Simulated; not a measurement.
## S on Cu(100): change of the work function

Wanted: Δφ(θ) for S/Cu(100), starting from the hollow site.

Main program and level: unnamed code; plane-wave DFT, PBE, built-in PAW (set soft_1); PAW set soft_1.

Most raw output is cut from this account.

### 1. The structure

The cell holds 4 atoms: 4 Cu. Cell: a = 2.553 Å, b = 2.553 Å, c = 23.415 Å, α = 90.0°, β = 90.0°, γ = 90.0°. Vacuum lies along c.

### 2. The clean slab

The bare slab comes first, as the zero from which every change is counted. The two lowest layers are held at bulk places and the upper ones relax. The dipole correction removes the false field that a one-sided slab makes across the periodic vacuum, so each face gets a flat vacuum level of its own.

input.yaml reads:

```yaml
crystal:
  lattice:
    - [2.5526554801, 0.0, 0.0]
    - [0.0, 2.5526554801, 0.0]
    - [0.0, 0.0, 23.415]
  atoms:
    - { symbol: Cu, position: [0.5, 0.5, 0.3843689942] }
    - { symbol: Cu, position: [0.0, 0.0, 0.4614563314] }
    - { symbol: Cu, position: [0.5, 0.5, 0.5385436686] }
    - { symbol: Cu, position: [0.0, 0.0, 0.6156310058] }
kpoints:
  mp_grid: { grid: [12, 12, 1] }
hamiltonian:
  xc: pbe
  pseudopotentials: { kind: paw, paw: { folder: soft_1 } }
scf:
  occupations: { method: fermi_dirac, width: 0.1 }
  convergence: { dr2_threshold: 1.0e-08 }
efield:
  axis: 3
  dipole_correction: true
  ramp_position: 0.97
  ramp_width: 0.06
relax:
  f_tol: 0.02
  max_steps: 60
  constraints: [{ sites: [0, 1] }]
output:
  write_potential: true
  write_density: true
  volumetric_format: npy
```

Run with:

```bash
dft run input.yaml --threads 4 --pin off --max-ram 16384MiB --backend cpu --events-out ev --progress --plain --runs-dir out
```

Run time: 22 s. Hardware: 4 threads of Arm Neoverse V1, shared host; peak memory 0.5 GiB.

Relaxation path:

| step | energy less that of the first step (eV) | largest force component (eV/Å) |
| --- | --- | --- |
| 1 | 0.0000 | 0.2186 |
| 2 | -0.0019 | 0.1402 |
| 3 | -0.0033 | 0.0023 |

The run keeps the 8 symmetry operations that it works with, so distortions that break them were not tested.

The atoms that moved most (Å):

| atom | dx | dy | dz | length |
| --- | --- | --- | --- | --- |
| Cu3 | 0.000 | 0.000 | 0.030 | 0.030 |

This step gave:

- energy at zero smearing: -26499.5089 eV
- work function, upper face: 4.570 eV
- dipole along the normal: 4.27e-4 e·Å

Running mean over 1.805 Å of the planar mean; the ramp of the sawtooth is left out. Electron's electrostatic potential energy less the Fermi level against z:

| z (Å) | electron's electrostatic potential energy less the Fermi level (eV) |
| --- | --- |
| 3.0 | 4.58 |
| 3.5 | 4.58 |
| 4.0 | 4.58 |
| 4.5 | 4.58 |
| 5.0 | 4.58 |
| 5.5 | 4.57 |
| 6.0 | 4.54 |
| 6.5 | 4.45 |
| 7.0 | 4.10 |
| 7.5 | 2.66 |
| 8.0 | -1.79 |
| 8.5 | -7.04 |
| 9.0 | -9.23 |
| 9.5 | -9.56 |
| 10.0 | -9.65 |
| 10.5 | -9.71 |
| 11.0 | -9.66 |
| 11.5 | -9.45 |
| 12.0 | -9.47 |
| 12.5 | -9.71 |
| 13.0 | -9.89 |
| 13.5 | -9.97 |
| 14.0 | -9.75 |
| 14.5 | -9.13 |
| 15.0 | -6.30 |
| 15.5 | -0.854 |
| 16.0 | 3.07 |
| 16.5 | 4.18 |
| 17.0 | 4.46 |
| 17.5 | 4.54 |
| 18.0 | 4.56 |
| 18.5 | 4.57 |
| 19.0 | 4.57 |
| 19.5 | 4.57 |
| 20.0 | 4.57 |

The relaxation took 3 steps and lowered the energy by 0.0033 eV; the largest force on the free atoms ends at 0.0023 eV/Å.

The work function of the upper face is 4.57 eV.

### 3. The covered slab, k-mesh 4×4×1, coverage 0.111 ML

System of this step: Cu36S (S/Cu(100)). The cell holds 37 atoms: 36 Cu and 1 S. Cell: a = 7.658 Å, b = 7.658 Å, c = 25.059 Å, α = 90.0°, β = 90.0°, γ = 90.0°. Vacuum lies along c.

The clean slab as it ended is repeated in the plane and the adsorbate is set on one face; the cell's size fixes the coverage, and the k-mesh shrinks with it to keep the sampling density about even. Adsorbate and upper layers relax, since the dipole depends on the height.

input.yaml reads:

```yaml
crystal:
  lattice:
    - [7.6579664403, 0.0, 0.0]
    - [0.0, 7.6579664403, 0.0]
    - [0.0, 0.0, 25.0591172588]
  atoms:
    - { symbol: Cu, position: [0.1666666667, 0.1666666667, 0.3591507198] }
    - { symbol: Cu, position: [0.0, 0.0, 0.4311803919] }
    - { symbol: Cu, position: [0.1666666667, 0.1666666667, 0.5044216815] }
    - { symbol: Cu, position: [0.0, 0.0, 0.5752661655] }
    - { symbol: Cu, position: [0.1666666667, 0.5, 0.3591507198] }
    - { symbol: Cu, position: [0.0, 0.3333333333, 0.4311803919] }
    - { symbol: Cu, position: [0.1666666667, 0.5, 0.5044216815] }
    - { symbol: Cu, position: [0.0, 0.3333333333, 0.5752661655] }
[... 25 atom lines left out ...]
    - { symbol: Cu, position: [0.6666666667, 0.6666666667, 0.4311803919] }
    - { symbol: Cu, position: [0.8333333333, 0.8333333333, 0.5044216815] }
    - { symbol: Cu, position: [0.6666666667, 0.6666666667, 0.5752661655] }
    - { symbol: S, position: [0.1666666667, 0.1666666667, 0.6408492802] }
kpoints:
  mp_grid: { grid: [4, 4, 1] }
hamiltonian:
  xc: pbe
  pseudopotentials: { kind: paw, paw: { folder: soft_1 } }
scf:
  occupations: { method: fermi_dirac, width: 0.1 }
  convergence: { dr2_threshold: 1.0e-08 }
efield:
  axis: 3
  dipole_correction: true
  ramp_position: 0.97
  ramp_width: 0.06
relax:
  f_tol: 0.02
  max_steps: 60
  constraints:
    - { sites: [0, 1, 4, 5, 8, 9, 12, 13, 16, 17, 20, 21, 24, 25, 28, 29, 32, 33] }
output:
  write_potential: true
  write_density: true
  volumetric_format: npy
```

The job ended after 18 min (4 threads; peak memory 11 GiB; 72 min of CPU time).

Relaxation path:

| step | energy less that of the first step (eV) | largest force component (eV/Å) |
| --- | --- | --- |
| 1 | 0.0000 | 1.7416 |
| 2 | -0.1934 | 1.0681 |
| 3 | -0.3170 | 0.0942 |
| 4 | -0.3192 | 0.0253 |
| 5 | -0.3194 | 0.0028 |

Forces are held to the 8 operations that the run works with; a distortion that breaks them can't arise in this run.

The atoms that moved most (Å):

| atom | dx | dy | dz | length |
| --- | --- | --- | --- | --- |
| S37 | 0.000 | 0.000 | -0.225 | 0.225 |
| Cu4 | -0.029 | -0.029 | 0.078 | 0.089 |
| Cu8 | -0.029 | 0.029 | 0.078 | 0.089 |
| Cu16 | 0.029 | -0.029 | 0.078 | 0.089 |
| Cu20 | 0.029 | 0.029 | 0.078 | 0.089 |
| Cu3 | 0.000 | 0.000 | -0.036 | 0.036 |
| Cu12 | -0.003 | 0.000 | -0.027 | 0.027 |
| Cu28 | 0.000 | -0.003 | -0.027 | 0.027 |

Final coordinates:

```xyz
37
Lattice="7.6580 0.0000 0.0000 0.0000 7.6580 0.0000 0.0000 0.0000 25.0591" Properties=species:S:1:pos:R:3
Cu    1.2763    1.2763    9.0000
Cu    0.0000    0.0000   10.8050
Cu    1.2763    1.2763   12.6041
Cu   -0.0293   -0.0293   14.4939
Cu    1.2763    3.8290    9.0000
Cu    0.0000    2.5527   10.8050
Cu    1.2763    3.8164   12.6390
Cu   -0.0293    2.5820   14.4939
Cu    1.2763    6.3816    9.0000
Cu    0.0000    5.1053   10.8050
Cu    1.2763    6.3942   12.6390
Cu   -0.0025    5.1053   14.3883
Cu    3.8290    1.2763    9.0000
Cu    2.5527    0.0000   10.8050
Cu    3.8164    1.2763   12.6390
Cu    2.5820   -0.0293   14.4939
Cu    3.8290    3.8290    9.0000
Cu    2.5527    2.5527   10.8050
Cu    3.8165    3.8165   12.6486
Cu    2.5820    2.5820   14.4939
Cu    3.8290    6.3816    9.0000
Cu    2.5527    5.1053   10.8050
Cu    3.8165    6.3941   12.6486
Cu    2.5552    5.1053   14.3883
Cu    6.3816    1.2763    9.0000
Cu    5.1053    0.0000   10.8050
Cu    6.3942    1.2763   12.6390
Cu    5.1053   -0.0025   14.3883
Cu    6.3816    3.8290    9.0000
Cu    5.1053    2.5527   10.8050
Cu    6.3941    3.8165   12.6486
Cu    5.1053    2.5552   14.3883
Cu    6.3816    6.3816    9.0000
Cu    5.1053    5.1053   10.8050
Cu    6.3941    6.3941   12.6486
Cu    5.1053    5.1053   14.4095
S     1.2763    1.2763   15.8339
```

Numbers from this step:

```
energy at zero smearing        : -239399.5178 eV
work function, upper face      : 4.866 eV
work function, lower face      : 4.565 eV
dipole along the normal        : -0.09785 e·Å
step between the vacuum levels : 0.3019 eV
```

Running mean over 1.805 Å of the planar mean; the ramp of the sawtooth is left out. Table of electron's electrostatic potential energy less the Fermi level by z:

| z (Å) | electron's electrostatic potential energy less the Fermi level (eV) |
| --- | --- |
| 3.5 | 4.56 |
| 4.0 | 4.56 |
| 4.5 | 4.56 |
| 5.0 | 4.56 |
| 5.5 | 4.55 |
| 6.0 | 4.53 |
| 6.5 | 4.43 |
| 7.0 | 4.08 |
| 7.5 | 2.67 |
| 8.0 | -1.80 |
| 8.5 | -7.04 |
| 9.0 | -9.22 |
| 9.5 | -9.56 |
| 10.0 | -9.65 |
| 10.5 | -9.71 |
| 11.0 | -9.66 |
| 11.5 | -9.45 |
| 12.0 | -9.46 |
| 12.5 | -9.66 |
| 13.0 | -9.75 |
| 13.5 | -9.74 |
| 14.0 | -9.66 |
| 14.5 | -9.42 |
| 15.0 | -7.23 |
| 15.5 | -2.23 |
| 16.0 | 1.84 |
| 16.5 | 3.40 |
| 17.0 | 4.25 |
| 17.5 | 4.71 |
| 18.0 | 4.83 |
| 18.5 | 4.86 |
| 19.0 | 4.86 |
| 19.5 | 4.87 |
| 20.0 | 4.87 |
| 20.5 | 4.87 |
| 21.0 | 4.87 |
| 21.5 | 4.87 |

The relaxation took 5 steps and lowered the energy by 0.32 eV; the largest force on the free atoms ends at 0.0028 eV/Å.

The covered face has 4.87 eV, +0.30 eV against the clean one; the bare back face has moved by -0.02 eV, a measure of how thin the slab is.

### 4. Adsorbate added, k-mesh 6×6×1, coverage 0.25 ML

System of this step: Cu16S (S/Cu(100)). The cell holds 17 atoms: 16 Cu and 1 S. Cell: a = 5.105 Å, b = 5.105 Å, c = 25.059 Å, α = 90.0°, β = 90.0°, γ = 90.0°. Vacuum lies along c.

Another coverage, to see how the dipoles act on each other as their distance changes.

input.yaml reads:

```yaml
crystal:
  lattice:
    - [5.1053109602, 0.0, 0.0]
    - [0.0, 5.1053109602, 0.0]
    - [0.0, 0.0, 25.0591172588]
  atoms:
    - { symbol: Cu, position: [0.25, 0.25, 0.3591507198] }
    - { symbol: Cu, position: [0.0, 0.0, 0.4311803919] }
    - { symbol: Cu, position: [0.25, 0.25, 0.5044216815] }
    - { symbol: Cu, position: [0.0, 0.0, 0.5752661655] }
    - { symbol: Cu, position: [0.25, 0.75, 0.3591507198] }
    - { symbol: Cu, position: [0.0, 0.5, 0.4311803919] }
    - { symbol: Cu, position: [0.25, 0.75, 0.5044216815] }
    - { symbol: Cu, position: [0.0, 0.5, 0.5752661655] }
    - { symbol: Cu, position: [0.75, 0.25, 0.3591507198] }
    - { symbol: Cu, position: [0.5, 0.0, 0.4311803919] }
    - { symbol: Cu, position: [0.75, 0.25, 0.5044216815] }
    - { symbol: Cu, position: [0.5, 0.0, 0.5752661655] }
    - { symbol: Cu, position: [0.75, 0.75, 0.3591507198] }
    - { symbol: Cu, position: [0.5, 0.5, 0.4311803919] }
    - { symbol: Cu, position: [0.75, 0.75, 0.5044216815] }
    - { symbol: Cu, position: [0.5, 0.5, 0.5752661655] }
    - { symbol: S, position: [0.25, 0.25, 0.6408492802] }
kpoints:
  mp_grid: { grid: [6, 6, 1] }
hamiltonian:
  xc: pbe
  pseudopotentials: { kind: paw, paw: { folder: soft_1 } }
scf:
  occupations: { method: fermi_dirac, width: 0.1 }
  convergence: { dr2_threshold: 1.0e-08 }
efield:
  axis: 3
  dipole_correction: true
  ramp_position: 0.97
  ramp_width: 0.06
relax:
  f_tol: 0.02
  max_steps: 60
  constraints: [{ sites: [0, 1, 4, 5, 8, 9, 12, 13] }]
output:
  dos: { projected: true, e_range: [-8, 4] }
  write_potential: true
  write_density: true
  volumetric_format: npy
  elf: true
```

Elapsed: 3.9 min, on 4 threads; peak memory 3.1 GiB; 15 min of CPU time.

Step by step:

| step | energy less that of the first step (eV) | largest force component (eV/Å) |
| --- | --- | --- |
| 1 | 0.0000 | 1.8891 |
| 2 | -0.2050 | 1.1076 |
| 3 | -0.3128 | 0.1141 |
| 4 | -0.3150 | 0.0193 |

Forces are held to the 8 operations that the run works with; a distortion that breaks them can't arise in this run.

The atoms that moved most (Å):

| atom | dx | dy | dz | length |
| --- | --- | --- | --- | --- |
| S17 | 0.000 | 0.000 | -0.240 | 0.240 |
| Cu15 | 0.000 | 0.000 | 0.059 | 0.059 |
| Cu3 | 0.000 | 0.000 | -0.057 | 0.057 |
| Cu4 | -0.017 | -0.017 | 0.049 | 0.054 |
| Cu12 | 0.017 | -0.017 | 0.049 | 0.054 |
| Cu8 | -0.017 | 0.017 | 0.049 | 0.054 |
| Cu16 | 0.017 | 0.017 | 0.049 | 0.054 |
| Cu7 | 0.000 | 0.000 | -0.016 | 0.016 |

Final coordinates:

```xyz
17
Lattice="5.1053 0.0000 0.0000 0.0000 5.1053 0.0000 0.0000 0.0000 25.0591" Properties=species:S:1:pos:R:3
Cu    1.2763    1.2763    9.0000
Cu    0.0000    0.0000   10.8050
Cu    1.2763    1.2763   12.5832
Cu   -0.0170   -0.0170   14.4643
Cu    1.2763    3.8290    9.0000
Cu    0.0000    2.5527   10.8050
Cu    1.2763    3.8290   12.6247
Cu   -0.0170    2.5696   14.4643
Cu    3.8290    1.2763    9.0000
Cu    2.5527    0.0000   10.8050
Cu    3.8290    1.2763   12.6247
Cu    2.5696   -0.0170   14.4643
Cu    3.8290    3.8290    9.0000
Cu    2.5527    2.5527   10.8050
Cu    3.8290    3.8290   12.6991
Cu    2.5696    2.5696   14.4643
S     1.2763    1.2763   15.8195
```

Numbers from this step:

```
energy at zero smearing        : -106901.9902 eV
work function, upper face      : 5.134 eV
work function, lower face      : 4.522 eV
dipole along the normal        : -0.08821 e·Å
step between the vacuum levels : 0.6124 eV
```

The density of states has structure finer than the step of the table below, so its rows give means over 0.25 eV, whole bins alone (the curve runs from -8 to 1.98 eV). Peaks (eV: height): -3.430: 83.3, -2.830: 105, -2.740: 80.0, -2.410: 93.9, -2.230: 81.8, -1.860: 81.8, -1.620: 79.6.

Density of states against energy, zero at the Fermi level; means over each step:

| energy (eV) | density of states (states/eV a cell) |
| --- | --- |
| -7.75 | 1.21 |
| -7.50 | 1.28 |
| -7.25 | 1.19 |
| -7.00 | 2.25 |
| -6.75 | 3.44 |
| -6.50 | 2.26 |
| -6.25 | 3.53 |
| -6.00 | 2.90 |
| -5.75 | 4.68 |
| -5.50 | 5.01 |
| -5.25 | 8.63 |
| -5.00 | 11.7 |
| -4.75 | 14.5 |
| -4.50 | 20.8 |
| -4.25 | 22.0 |
| -4.00 | 35.8 |
| -3.75 | 34.2 |
| -3.50 | 35.3 |
| -3.25 | 44.6 |
| -3.00 | 48.0 |
| -2.75 | 65.3 |
| -2.50 | 56.0 |
| -2.25 | 62.8 |
| -2.00 | 63.9 |
| -1.75 | 72.3 |
| -1.50 | 46.9 |
| -1.25 | 12.9 |
| -1.00 | 9.64 |
| -0.75 | 5.68 |
| -0.50 | 5.05 |
| -0.25 | 5.09 |
| 0.00 | 6.85 |
| 0.25 | 6.50 |
| 0.50 | 5.18 |
| 0.75 | 3.25 |
| 1.00 | 6.68 |
| 1.25 | 3.69 |
| 1.50 | 5.93 |
| 1.75 | 2.78 |

Projected DOS per atom over height of the atomic layer and energy from the Fermi level. Layers: Cu4 Cu4 Cu4 Cu4 S from below.

Values in states/eV, 22 rows by 5 columns, each cell a mean:
```
0.10 0.11 0.13 0.10 0.11
0.14 0.15 0.16 0.15 0.16
0.20 0.21 0.15 0.18 0.35
0.26 0.27 0.20 0.23 0.40
0.32 0.29 0.32 0.26 0.51
0.30 0.26 0.24 0.29 0.53
0.49 0.39 0.38 0.58 1.04
3.23 2.02 1.88 1.30 0.77
5.78 3.56 4.07 3.86 0.42
4.68 3.09 2.93 4.61 0.41
3.32 3.40 3.57 3.92 0.63
2.10 2.83 2.83 2.83 0.67
1.32 2.20 2.29 2.10 0.77
0.99 2.72 2.29 1.20 0.57
0.58 1.40 1.17 0.74 1.35
0.29 0.48 0.66 0.78 2.04
0.16 0.27 0.29 0.35 0.73
0.13 0.23 0.23 0.20 0.32
0.12 0.19 0.19 0.16 0.17
0.14 0.19 0.20 0.15 0.15
0.03 0.11 0.12 0.04 0.03
0.03 0.12 0.12 0.03 0.02
```
Columns: height of the atomic layer (Å) from 9 to 15.8 (not evenly spaced); rows upwards: energy from the Fermi level (eV) from -7.96 to 1.95.

ELF in the ca plane at fractional y = 0.250, with atoms of Cu and S within 0.2 Å of it. It is the smooth field of the valence electrons, not physical close to the nuclei.

Ten even steps from '0' (0.00) to '9' (0.90), each cell a mean:
```
01222222222222212222222333221000000000000000
01111111222222111122221111000000000000000000
01112431122221243112221100000000000000000000
01112651122221264112221100000000000000000000
01111221222221122122221100000000000000000000
01111112222222111222222222110000000000000000
01222222322233222222223455532100000000000000
01122222222232212222235788875210000000000000
01111111222222111112247879997410000000000000
01112431122221253111257416998520000000000000
01112651122221364111257205998520000000000000
01111221222221122111257658997420000000000000
01111112222222111122236899986310000000000000
01222222322233222222224677653100000000000000
```
Columns run along c (16.0 Å, from fractional 0.29 to 0.92 of the cell), rows up along a (5.1 Å). Atoms in or near the plane, at fractional coordinates: Cu at (0.36, 0.25), Cu at (0.50, 0.25), Cu at (0.36, 0.75), Cu at (0.50, 0.75), S at (0.63, 0.25).

Electrostatic potential energy in the ca plane at fractional y = 0.250, with atoms of Cu and S within 0.2 Å of it. With pseudopotentials it is smooth inside the atoms' cores, unlike the true potential.

Values in eV, 8 rows by 16 columns, each cell a mean:
```
  5  -4  -9   2   2 -11  -2   2   4   6   7   7   7   7   7   7
  5 -29 -41   2  -1 -48 -20   4   5   6   7   7   7   7   7   7
  5 -22 -34   2   0 -40 -15   4   5   6   7   7   7   7   7   7
  6   1  -2   2   2  -3   1   2   4   6   7   7   7   7   7   7
  5  -4  -9   2   2 -12  -2   2  -8  -4   6   7   7   7   7   7
  5 -29 -42   2  -2 -49 -18   2 -31 -23   6   7   7   7   7   7
  5 -23 -34   2   0 -41 -14   2 -28 -19   6   7   7   7   7   7
  6   1  -2   2   2  -3   1   1  -2   2   6   7   7   7   7   7
```
Columns run along c (16.0 Å, from fractional 0.29 to 0.92 of the cell; values clipped at the 3rd and 97th percentile), rows up along a (5.1 Å). Atoms in or near the plane, at fractional coordinates: Cu at (0.36, 0.25), Cu at (0.50, 0.25), Cu at (0.36, 0.75), Cu at (0.50, 0.75), S at (0.63, 0.25).

Valence density in the ca plane at fractional y = 0.250, with atoms of Cu and S within 0.2 Å of it. It is the smooth field of the valence electrons, not physical close to the nuclei.

Values in e/Å³, 8 rows by 16 columns, each cell a mean:
```
 0  0  1  0  0  1  0  0  0  0  0  0  0  0  0  0
 0  7 17  0  0 20  3  0  0  0  0  0  0  0  0  0
 0  4  9  0  0 11  2  0  0  0  0  0  0  0  0  0
 0  0  0  0  0  0  0  0  0  0  0  0  0  0  0  0
 0  0  1  0  0  1  0  0  1  0  0  0  0  0  0  0
 0  7 17  0  0 21  3  0  1  1  0  0  0  0  0  0
 0  4  9  0  0 12  2  0  1  1  0  0  0  0  0  0
 0  0  0  0  0  0  0  0  0  0  0  0  0  0  0  0
```
Columns run along c (16.0 Å, from fractional 0.29 to 0.92 of the cell), rows up along a (5.1 Å). Atoms in or near the plane, at fractional coordinates: Cu at (0.36, 0.25), Cu at (0.50, 0.25), Cu at (0.36, 0.75), Cu at (0.50, 0.75), S at (0.63, 0.25).

The relaxation took 4 steps and lowered the energy by 0.32 eV; the largest force on the free atoms ends at 0.019 eV/Å.

By hand: a sheet of dipoles makes a step −p/(ε₀A) in the electron's potential. With e/ε₀ = 180.95 V·Å, p = -0.08821 e·Å and A = 26.06 Å², that is −180.95 × (-0.08821) / 26.06 = +0.612 eV, and the two vacuum levels of the run differ by +0.612 eV.

The covered face has 5.13 eV, +0.56 eV against the clean one; the bare back face has moved by -0.06 eV, a measure of how thin the slab is.

[end of part 1 of 2]

[Logs are printed without paths, hosts, clocks, repeated set-up lines and the standing remarks that a program may print on its own settings, such as how far it seeks lower states.]

[Hosts, paths, dates, database ids (printed as entryN), source tags and the programs' standing remarks are cut or masked in the printed files.]

[Maps of the electrostatic potential energy from the program leave out the sawtooth potential of an applied field or a dipole correction, so their vacuum need not be flat; planar profiles and work functions include it.]
